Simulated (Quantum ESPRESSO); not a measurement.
```xyz
9
Lattice="3.8873 0.0000 0.0000 -1.9436 3.3665 0.0000 0.0000 0.0000 16.3360" Properties=species:S:1:pos:R:3 pbc="T T T"
Mg     0.0000     2.2443     9.7498
Mg     1.9436     1.1222     6.5862
Al     0.0000     2.2443     2.8746
Al     1.9436     1.1222    13.4613
Se     1.9436     1.1222     1.8255
Se     0.0000     2.2443    14.5104
Se     1.9436     1.1222    11.1748
Se     0.0000     2.2443     5.1612
Se     0.0000     0.0000     8.1680
```
The cell comes from the Materials Project (a computed structure). It is Mg2Al2Se5 in P-3m1; whether this form has been observed was not checked. Stability against distortions was not tested. Forces on the atoms reach 0.22 eV/Å at this level. The layers lie 3.7 Å apart; this gap hangs on dispersion, and neither it nor the stacking was checked against the measured crystal.

A lattice sum over point charges, one formal value an element (Mg +2, Al +3, Se -2), with no Sternheimer factor, costs far less than a self-consistent run. Taken along the main axis of each site's self-consistent tensor, it gives:

```tsv
site	V along that axis, point charges (a.u.)
Al (atoms 3, 4)	-0.048
Se1 (atoms 5, 6)	-0.033
Se2 (atoms 7, 8)	0.059
Se3 (atom 9)	0.000
```

Problem. How do the values of the PAW reconstruction of the field gradient on a scalar-relativistic PBE ground state (a modified build of Quantum ESPRESSO, JTH datasets) compare?

Solution. 
```csv
site,"Vzz, PAW (a.u.)",PAW over point charges
Al,-0.237,4.9
Se1,-1.600,48
Se2,1.981,33
Se3,-0.040,–
```
  Cores are frozen. Against all-electron runs on small test molecules, this scheme's |Vzz| missed by −7 % on Al. Se had no test against all-electron runs.
